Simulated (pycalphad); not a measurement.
CALPHAD calculation (pycalphad, COST 507 light-alloy database (1999)), 1 atm. The data set is of 1999 and partly superseded. Phase fractions are per mole of atoms.

**Question.** Give the equilibrium state of Al-2.735Zn-24.48Sn (wt.%) at 500 K.

**Answer.** fcc, fraction 0.926, with 3.0 Zn, 0.02 Sn wt.%; liquid, fraction 0.074, with 1.9 Zn, 97.7 Sn wt.%.

**Question.** Give the equilibrium state of Al-2.735Zn-24.48Sn (wt.%) at 350 K.

**Answer.** 
```
T = 350.00 K, P = 101325 Pa, N = 1 mol of atoms
G = -10671 J/mol, H = 1461 J/mol, S = 34.66 J/(mol K)  (SER reference)
chemical potentials (J/mol): Al -10046, Zn -14681, Sn -18039
phase             fraction      x(Al)      x(Zn)      x(Sn)
FCC_A1              0.9279     0.9869     0.0131   2.22e-07
BCT_A5              0.0702   0.000778     0.0025     0.9967
HCP_ZN              0.0019   0.000674     0.9993   1.75e-05
```

FCC_A1 is fcc; HCP_ZN is hcp (Zn); BCT_A5 is bct (Sn).
